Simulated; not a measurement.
# 1T-GeClBr bilayer (like faces together) in a perpendicular field, part 2 of 3

What dipole does a perpendicular field induce in the 1T-GeClBr bilayer (like faces together), and does the gap follow? A positive field points along +c.

Plane-wave DFT, PBE-D3(BJ), built-in PAW (the session's first sound run).

So far. Step 2 (Relaxation): The lattice constant a goes from 3.164 to 3.949 Å.

## 3. Single point, field 0, start network

A sawtooth potential applies the field, turning back in the middle of the vacuum. With the dipole correction the typed value is the field outside the slab. The induced dipole is small, so the SCF threshold is tight.

The cell differs from the one that the last finished run ended in (c 47.969 → 27.159 Å).

Input file input.yaml:

```yaml
crystal:
  lattice:
    - [3.9487471133, 0.0, 0.0]
    - [-1.9743735567, 3.4197153133, 0.0]
    - [0.0, 0.0, 27.1585519829]
  atoms:
    - { symbol: Br, position: [0.6666666667, 0.3333333333, 0.331387329] }
    - { symbol: Ge, position: [0.0, 0.0, 0.3924803313] }
    - { symbol: Cl, position: [0.3333333333, 0.6666666667, 0.4454235036] }
    - { symbol: Br, position: [0.0, 0.0, 0.668612671] }
    - { symbol: Ge, position: [0.3333333333, 0.6666666667, 0.6075261833] }
    - { symbol: Cl, position: [0.6666666667, 0.3333333333, 0.5545855401] }
kpoints:
  mp_grid: { grid: [18, 18, 1] }
  band_path:
    path: [[0, 0, 0], [0.5, 0, 0], [0.33333333, 0.33333333, 0], [0, 0, 0]]
    npoints: 16
hamiltonian:
  xc: pbe
  dispersion: d3bj
scf:
  occupations: { method: fermi_dirac, width: 0.02585 }
  convergence: { dr2_threshold: 1.0e-10 }
efield:
  axis: 3
  dipole_correction: true
  ramp_position: 0.97
  ramp_width: 0.06
  amplitude: 0
output:
  dos: { projected: true, e_range: [-6, 5] }
  bader: true
  write_potential: true
  write_density: true
  volumetric_format: npy
  elf: true
```

On the command line:

```console
> dft run input.yaml --threads 4 --pin off --max-ram 6144MiB --backend cpu --events-out ev --progress --plain --runs-dir out
```

Numbers of over 12 decimals in the logs are rounded to 6 here.

Log:

```text
[...]
Crystal: 6 atoms, lattice volume = 366.738 Å³
Basis set: ecut = 420 eV, 7291 PW (Γ)
Bands: 34, of which v1, the nominal top of the filled ones, is band 28 counted from 1 (27 counted from 0)
Symmetry: 6 space group operations
[...]
k-points: 37 of 324 (time reversal used)
[...]
SCF iter   1: F=—  HF=-16320.455945 eV  |F-HF|=—  |Δ(HF+E_count)|=         —  Δρ=1.01e-3  dr2=8.09e-3  ethr=1.77e-3  p=0.006 e·Å  D=3.21e-3 V/Å  ΔV_dip=-0.09 eV  dr2_dipole=1.99e-4  V_vac-E_F(+/−)=5.41/5.49 eV  ⟨swp⟩=11.4  Hψ=6393  notcnv=0
efield: sawtooth ramp at fractional position 0.9700 (set: `efield.ramp_position`, or a place that a band, a saddle search or an elastic batch's reference lends), width 0.0600; the density the first Hamiltonian is built on has a dipole p = 0.006 e·Å; the dipole correction subtracts the counter field D = 3.21e-3 V/Å, which shifts the + side's vacuum level by -0.09 eV against the − side's; the planar-averaged density in the ramp window peaks in size at 9.8e-7 e/Å³
[...]
SCF iter   2: F=—  HF=-16320.456280 eV  |F-HF|=—  |Δ(HF+E_count)|=   3.35e-4  Δρ=5.00e-4  dr2=2.53e-3  ethr=1.44e-5  p=0.001 e·Å  D=2.97e-4 V/Å  ΔV_dip=-0.01 eV  dr2_dipole=3.43e-6  V_vac-E_F(+/−)=5.35/5.36 eV  ⟨swp⟩=2.4  Hψ=2745  notcnv=0  defer=73
[...]
SCF iter  11: F=-16320.456658 eV  HF=-16320.456658 eV  |F-HF|=1.09e-11  |Δ(HF+E_count)|=  7.17e-10  Δρ=9.08e-8  dr2=6.83e-11  ethr=1.00e-12  p=-0.002 e·Å  D=-7.52e-4 V/Å  ΔV_dip=0.02 eV  dr2_dipole=7.83e-13  V_vac-E_F(+/−)=5.29/5.27 eV  ⟨swp⟩=8.0  Hψ=3359  notcnv=0
SCF 1 converged in 11 iterations: F = -16320.456658 eV  dr2 = 6.83e-11
[...]
NSCF: frozen V_eff on 49 k-points
efield: sawtooth ramp at fractional position 0.9700 (kept from the solve that this one continues, or follows in the run), width 0.0600; the density the first Hamiltonian is built on has a dipole p = -0.002 e·Å; the dipole correction subtracts the counter field D = -7.52e-4 V/Å, which shifts the + side's vacuum level by +0.02 eV against the − side's; the planar-averaged density in the ramp window peaks in size at 8.5e-7 e/Å³
WARN: The output density's exchange-correlation potential varies sharply where the density is thin. Do not read a vacuum level from v_tot or v_xc, or from such a field of the output density. On a cell that repeats whose density bears no net charge and no dipole along the vacuum's axis use v_es (v_loc + v_h of the components); under efield.dipole_correction with no amplitude use v_es + v_field, which holds any externa [...]
SCF converged after 11 iterations
Free energy (F): -16320.456658 eV
[...]
Internal energy: -16320.456658 eV  (E = F + TS)
E sigma→0 (E₀):  -16320.456658 eV
Fermi energy:    -0.829074 eV
Dipole field:    D = -0.000752 V/Å  (p = -0.001523 e·Å, saw-weighted, corrected)
Work function:   Φ+ = 5.2925 eV   Φ− = 5.2721 eV
Levels:          The Fermi level and band energies are counted from a zero that moves with the ramp; work functions are not
[...]
--- Band table (eV; the first three rows and the last of 37) ---
  k-point 0: bands = [... 24 lower, -3.2410, -3.2410, -2.8310, -2.4432, 0.3876, 0.4469, 1.6737, 1.6737, ... 2 higher]
  k-point 1: bands = [... 24 lower, -3.2701, -3.2496, -2.6782, -2.3695, 0.5035, 0.5591, 1.6498, 1.6696, ... 2 higher]
  k-point 2: bands = [... 24 lower, -3.2972, -3.2748, -2.4349, -2.2542, 0.7655, 0.8257, 1.5916, 1.6596, ... 2 higher]
  k-point 36: bands = [... 24 lower, -3.7551, -3.6858, -2.2133, -2.1776, 2.0892, 2.1339, 2.3369, 2.4110, ... 2 higher]
--- Bader charges: 6 sites ---
  site symbol  charge [e]  shift [e]
     0     Br     -0.4792     0.0001
     1     Ge      1.0496     0.0002
     2     Cl     -0.5702     0.0001
     3     Br     -0.4792     0.0001
     4     Ge      1.0499     0.0002
     5     Cl     -0.5709     0.0001
  estimated error of the sums over rays = 3.4e-4 e
```

Wall time 31 s (4 threads of Arm Neoverse V1, shared host); peak memory 0.92 GiB.

Numbers from this step:

* dipole along the normal: -0.001523 e·Å
* gap along the path: 2.523 eV
* smallest direct gap along the path: 2.831 eV
* step between the vacuum levels: 0.02041 eV
* ionisation energy, upper face: 6.599 eV
* electron affinity, upper face: 4.076 eV
* ionisation energy, lower face: 6.578 eV
* gap, the smaller of path and mesh: 2.523 eV

Running mean over a fixed 2.7 Å (it still follows the layers) of the planar mean; the ramp of the sawtooth is left out. Electron's electrostatic potential energy less the Fermi level against z:

```
z (Å)  electron's electrostatic potential energy less the Fermi level (eV)
  3.5                                                                 5.27
  4.0                                                                 5.27
  4.5                                                                 5.27
  5.0                                                                 5.27
  5.5                                                                 5.27
  6.0                                                                 5.25
  6.5                                                                 5.15
  7.0                                                                 4.65
  7.5                                                                 2.88
  8.0                                                                0.456
  8.5                                                                -1.24
  9.0                                                                -2.77
  9.5                                                                -4.52
 10.0                                                                -5.05
 10.5                                                                -4.33
 11.0                                                                -4.06
 11.5                                                                -3.66
 12.0                                                                -1.97
 12.5                                                              -0.0833
 13.0                                                                 1.28
 13.5                                                                 1.96
 14.0                                                                 1.61
 14.5                                                                0.413
 15.0                                                                -1.31
 15.5                                                                -3.21
 16.0                                                                -4.05
 16.5                                                                -4.15
 17.0                                                                -4.84
 17.5                                                                -4.89
 18.0                                                                -3.32
 18.5                                                                -1.65
 19.0                                                               -0.172
 19.5                                                                 2.12
 20.0                                                                 4.26
 20.5                                                                 5.09
 21.0                                                                 5.25
 21.5                                                                 5.28
 22.0                                                                 5.29
 22.5                                                                 5.29
 23.0                                                                 5.29
 23.5                                                                 5.29
 24.0                                                                 5.29
```

The density of states has structure finer than the step of the table below, so its rows give means over 0.25 eV, whole bins alone (the curve runs from -6 to 2.24 eV). Peaks (eV: height): -5.040: 15.1, -3.960: 11.2, -3.220: 6.86, -3.020: 25.9, -2.880: 14.1, -2.830: 27.2, -1.420: 14.0.

Density of states against energy, zero at the Fermi level of the run, which the smearing sets inside the gap; means over each step:

```csv
energy (eV),density of states (states/eV a cell)
-5.50,0
-5.25,3.57
-5.00,6.13
-4.75,3.89
-4.50,4.52
-4.25,6.12
-4.00,8.88
-3.75,6.77
-3.50,4.34
-3.25,4.64
-3.00,11.9
-2.75,13.4
-2.50,4.53
-2.25,0
-2.00,0.552
-1.75,3.36
-1.50,8.98
-1.25,2.25
-1.00,0
-0.75,0
-0.50,0
-0.25,0
0.00,0
0.25,0
0.50,0
0.75,0
1.00,0
1.25,0.168
1.50,0.523
1.75,1.05
2.00,2.77
```

Projected DOS per atom over height of the atomic layer and energy from the Fermi level. Layers: Br Ge Cl Cl Ge Br from below.

Ten even steps from '0' (0.00 states/eV) to '9' (4.20 states/eV), each cell a mean:
```
030020
000000
000000
000000
000000
000000
000000
000000
000000
212212
211112
000000
200002
905509
403304
103301
215512
113311
112211
112211
000000
000000
```
Columns: height of the atomic layer (Å) from 9 to 18.2 (not evenly spaced); rows upwards: energy from the Fermi level (eV) from -5.96 to 2.23.

The electronic bands at the labelled points (eV, zero at the Fermi level of the run, which the smearing sets inside the gap):

```
  point  band 25  band 26  band 27  band 28  band 29  band 30  band 31  band 32
      Γ    -2.41    -2.41    -2.00    -1.61     1.22     1.28     2.50     2.50
halfway    -2.60    -2.56    -1.49    -1.39     1.88     2.10     2.96     3.02
      M    -2.78    -2.71    -1.99    -1.88     2.12     2.27     3.21     3.33
halfway    -2.92    -2.83    -1.57    -1.54     2.66     2.74     3.11     3.13
      K    -2.93    -2.86    -1.38    -1.35     2.92     2.96     3.17     3.24
halfway    -2.85    -2.61    -1.39    -1.31     2.35     2.52     2.68     2.73
      Γ    -2.41    -2.41    -2.00    -1.61     1.22     1.28     2.50     2.50
```

ELF in the ca plane at fractional y = 0.000, with atoms of Ge and Br within 0.2 Å of it. It is the smooth field of the valence electrons, not physical close to the nuclei.

Ten even steps from '0' (0.00) to '9' (0.89), each cell a mean:
```
14410243100000000000269611798631000000000000
13444442100000001000148988997520000000000000
43333322332000243211125789875310000000000000
75211136764001566432222344431000000000000000
87310257875102677633332100000000000000000000
86310147875102577533332111100000000000000000
64222224553001455322223577753100000000000000
22344432111000122100137999986410000000000000
13432343100000000000159855998531000000000000
24300144100000000000279500698631000000000000
```
Columns run along c (16.0 Å, from fractional 0.34 to 0.93 of the cell), rows up along a (3.9 Å). Atoms in or near the plane, at fractional coordinates: Ge at (0.39, 0.00), Br at (0.67, 0.00).

Valence density in the ca plane at fractional y = 0.000, with atoms of Ge and Br within 0.2 Å of it. It is the smooth field of the valence electrons, not physical close to the nuclei.

Ten steps, logarithmic in the rise over the least value, from '0' (0 e/Å³) to '9' (39 e/Å³), each cell a mean:
```
00000000000000000026862100000000000001222222
00000000000000000012321000000000000000122221
00000000000000000001110000000000000000011110
00000000000000011000000000000000000000000000
00000000000000011100000110000001111100000000
00000000000000011100000010000000111000000000
00000000000000000000000000000000000000001000
00000000000000000011111000000000000000112210
00000000000000000014542000000000000000122221
00000000000000000027983100000000000001221122
```
Columns run along c (16.0 Å, from fractional 0.12 to 0.71 of the cell), rows up along a (3.9 Å). Atoms in or near the plane, at fractional coordinates: Ge at (0.39, 0.00), Br at (0.67, 0.00).

Electrostatic potential energy in the ca plane at fractional y = 0.000, with atoms of Ge and Br within 0.2 Å of it. With pseudopotentials it is smooth inside the atoms' cores, unlike the true potential.

Ten even steps from '0' (-44 eV) to '9' (4 eV), each cell a mean:
```
99999999999999999841013799999999999999600006
99999999999999999874346899999999999999851258
99999999999999999988778999999999999999988889
99999999999999999999999999999999999888999999
99999999999999988999999999999999988888899999
99999999999999988999999999999999998888899999
99999999999999999998889999999999999888999999
99999999999999999986567899999999999999875579
99999999999999999852125899999999999999710027
99999999999999999740003799999999999999500006
```
Columns run along c (16.0 Å, from fractional 0.12 to 0.71 of the cell; values clipped at the 3rd and 97th percentile), rows up along a (3.9 Å). Atoms in or near the plane, at fractional coordinates: Ge at (0.39, 0.00), Br at (0.67, 0.00).

The gap is 2.52 eV, with the valence edge 6.60 eV and the conduction edge 4.08 eV under the upper vacuum level.

## 4. Single point, field 0.1 V/Å

Edit input.yaml of step 3 so:

```diff
@@ -26,8 +26,6 @@
   dipole_correction: true
-  ramp_position: 0.97
-  ramp_width: 0.06
-  amplitude: 0
+  ramp_position: 0.9595
+  ramp_width: 0.081
+  amplitude: 0.1
 output:
-  dos: { projected: true, e_range: [-6, 5] }
-  bader: true
   write_potential: true
@@ -35,2 +33 @@
   volumetric_format: npy
-  elf: true
```

Log:

```text
[...]
Crystal: 6 atoms, lattice volume = 366.738 Å³
Basis set: ecut = 420 eV, 7291 PW (Γ)
Bands: 34, of which v1, the nominal top of the filled ones, is band 28 counted from 1 (27 counted from 0)
Symmetry: 6 space group operations
[...]
k-points: 37 of 324 (time reversal used)
[...]
k-point 0: bands = [... 24 lower, -3.1416, -3.1416, -2.8521, -2.4201, 0.3145, 0.5189, 1.5954, 1.5954, ... 2 higher]
  k-point 1: bands = [... 24 lower, -3.2896, -3.1508, -2.7057, -2.3410, 0.4292, 0.6323, 1.5636, 1.6297, ... 2 higher]
  k-point 2: bands = [... 24 lower, -3.3945, -3.1781, -2.4783, -2.2109, 0.6938, 0.8961, 1.5241, 1.7243, ... 2 higher]
  k-point 36: bands = [... 24 lower, -3.7042, -3.6607, -2.2994, -2.0927, 2.0460, 2.1172, 2.3827, 2.4214, ... 2 higher]
[key lines of the parts left out:]
SCF converged after 13 iterations
Free energy (F): -16320.459902 eV
Fermi energy:    -0.830734 eV
Dipole field:    D = 0.032772 V/Å  (p = 0.066420 e·Å, saw-weighted, corrected)
```

Run time: 25 s. Hardware: 4 threads; peak memory 0.9 GiB.

The dipole is 0.0664 e·Å, 0.0679 e·Å from its value without field, and the gap 2.379 eV.

## 5. Atoms held, field -0.1 V/Å

Edit input.yaml of step 4 so:

```diff
@@ -28,3 +28,3 @@
   ramp_width: 0.081
-  amplitude: 0.1
+  amplitude: -0.1
 output:
```

Log:

```text
[...]
Crystal: 6 atoms, lattice volume = 366.738 Å³
Basis set: ecut = 420 eV, 7291 PW (Γ)
Bands: 34, of which v1, the nominal top of the filled ones, is band 28 counted from 1 (27 counted from 0)
Symmetry: 6 space group operations
[...]
k-points: 37 of 324 (time reversal used)
[...]
k-point 0: bands = [... 24 lower, -3.1617, -3.1617, -2.8388, -2.4320, 0.3373, 0.4967, 1.6157, 1.6157, ... 2 higher]
  k-point 1: bands = [... 24 lower, -3.3103, -3.1710, -2.6909, -2.3546, 0.4521, 0.6100, 1.5828, 1.6500, ... 2 higher]
  k-point 2: bands = [... 24 lower, -3.3743, -3.1983, -2.4593, -2.2291, 0.7162, 0.8742, 1.5401, 1.7105, ... 2 higher]
  k-point 36: bands = [... 24 lower, -3.8401, -3.6249, -2.2627, -2.1277, 2.0271, 2.2210, 2.2507, 2.4719, ... 2 higher]
[key lines of the parts left out:]
SCF converged after 13 iterations
Free energy (F): -16320.460207 eV
Fermi energy:    -0.830276 eV
Dipole field:    D = -0.034277 V/Å  (p = -0.069471 e·Å, saw-weighted, corrected)
```

It took 26 s on 4 threads; peak memory 0.9 GiB.

The dipole is -0.0695 e·Å, -0.0679 e·Å from its value without field, and the gap 2.422 eV.

## 6. Single point, field 0.5 V/Å

Edit input.yaml of step 5 so:

```diff
@@ -26,5 +26,5 @@
   dipole_correction: true
-  ramp_position: 0.9595
-  ramp_width: 0.081
-  amplitude: -0.1
+  ramp_position: 0.8994
+  ramp_width: 0.2013
+  amplitude: 0.5
 output:
```

Log:

```text
[...]
Crystal: 6 atoms, lattice volume = 366.738 Å³
Basis set: ecut = 420 eV, 7291 PW (Γ)
Bands: 34, of which v1, the nominal top of the filled ones, is band 28 counted from 1 (27 counted from 0)
Symmetry: 6 space group operations
[...]
k-points: 37 of 324 (time reversal used)
[...]
k-point 0: bands = [... 24 lower, -3.0238, -2.7520, -2.7520, -2.1585, -0.0377, 0.8529, 1.2480, 1.2480, ... 2 higher]
  k-point 1: bands = [... 24 lower, -2.9544, -2.8898, -2.7629, -2.0573, 0.0768, 0.9640, 1.2124, 1.2824, ... 2 higher]
  k-point 2: bands = [... 24 lower, -3.1880, -2.7944, -2.7854, -1.8935, 0.3440, 1.1339, 1.2586, 1.3769, ... 2 higher]
  k-point 36: bands = [... 24 lower, -3.4730, -3.2920, -2.6458, -1.7592, 1.6879, 1.8711, 2.3150, 2.6119, ... 2 higher]
[key lines of the parts left out:]
SCF converged after 13 iterations
Free energy (F): -16320.540866 eV
Fermi energy:    -0.838611 eV
Dipole field:    D = 0.167043 V/Å  (p = 0.338550 e·Å, saw-weighted, corrected)
```

Run time: 26 s. Hardware: 4 threads; peak memory 0.91 GiB.

The dipole is 0.339 e·Å, 0.340 e·Å from its value without field, and the gap 1.688 eV.

## 7. Atoms held, field -0.3 V/Å

Edit input.yaml of step 6 so:

```diff
@@ -26,6 +26,8 @@
   dipole_correction: true
-  ramp_position: 0.8994
-  ramp_width: 0.2013
-  amplitude: 0.5
+  ramp_position: 0.9569
+  ramp_width: 0.0863
+  amplitude: -0.3
 output:
+  dos: { projected: true, e_range: [-6, 5] }
+  bader: true
   write_potential: true
@@ -33 +35,2 @@
   volumetric_format: npy
+  elf: true
```

Log:

```text
[...]
Crystal: 6 atoms, lattice volume = 366.738 Å³
Basis set: ecut = 420 eV, 7291 PW (Γ)
Bands: 34, of which v1, the nominal top of the filled ones, is band 28 counted from 1 (27 counted from 0)
Symmetry: 6 space group operations
[...]
k-points: 37 of 324 (time reversal used)
[...]
k-point 36: bands = [... 24 lower, -3.6861, -3.4607, -2.4331, -1.9579, 1.8691, 2.0757, 2.3926, 2.5155, ... 2 higher]
--- Bader charges: 6 sites ---
  site symbol  charge [e]  shift [e]
     0     Br     -0.4641     0.0001
     1     Ge      1.0476     0.0002
     2     Cl     -0.5799     0.0001
     3     Br     -0.4942     0.0001
     4     Ge      1.0516     0.0002
     5     Cl     -0.5610     0.0001
  estimated error of the sums over rays = 3.5e-4 e
[key lines of the parts left out:]
SCF converged after 13 iterations
Free energy (F): -16320.487696 eV
Fermi energy:    -0.832440 eV
Dipole field:    D = -0.101369 V/Å  (p = -0.205446 e·Å, saw-weighted, corrected)
```

Run time: 35 s. Hardware: 4 threads; peak memory 0.9 GiB; 2.3 min of CPU time.

The dipole is -0.205 e·Å, -0.204 e·Å from its value without field, and the gap 2.081 eV.

[end of part 2 of 3]

[Logs are printed without paths, hosts, clocks, repeated set-up lines and the standing remarks that a program may print on its own settings, such as how far it seeks lower states.]

[Hosts, paths, dates, database ids (printed as entryN), source tags and the programs' standing remarks are cut or masked in the printed files.]

[Maps of the electrostatic potential energy from the program leave out the sawtooth potential of an applied field or a dipole correction, so their vacuum need not be flat; planar profiles and work functions include it.]

[The density of states shown here was stored with 400 of the rows of the run's finer table, so its peaks can read low, often by over a quarter, or be missed, and its means over a window can be off by a tenth or more.]
